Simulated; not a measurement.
Breaking a bond: Ga2, triplet.

UKS-PBE = unrestricted PBE/cc-pVQZ; MRCISD+Q = FIC MRCISD+Q on CASSCF(6,8)/cc-pVQZ, cores with 3d frozen.

Energies relative to the lowest point of each curve near equilibrium, in kcal/mol; the last columns give the difference from MRCISD+Q:

```tsv
R / Å	UKS-PBE	MRCISD+Q	UKS-PBE − MRCISD+Q
2.16	9.2	—	—
2.27	3.7	—	—
2.43	1.0	—	—
2.54	1.2	—	—
2.61	0.6	0.8	-0.1
2.70	0.0	0.1	0.0
2.74	0.0	0.0	0.0
2.92	1.0	1.1	-0.2
3.02	2.1	2.4	-0.3
3.09	3.0	3.5	-0.5
3.34	6.9	7.9	-1.0
3.70	12.8	14.2	-1.4
4.12	19.1	20.2	-1.0
4.45	23.3	23.4	-0.2
4.95	28.2	—	—
5.39	31.4	—	—
5.95	34.1	—	—
6.64	35.3	—	—
7.30	35.7	—	—
8.09	35.9	—	—
```

UKS-PBE is furthest from MRCISD+Q at 3.70 (-1.4 kcal/mol, below); its mean absolute difference over the points is 0.5 kcal/mol.

A dash means that the run gave no value there, or that the column was ended at a point which the program doubted or which failed a test of continuity chosen for this set; such a test can also cut sound points.

The natural occupations jump between 2.54 and 2.61 Å in the active space behind MRCISD+Q.
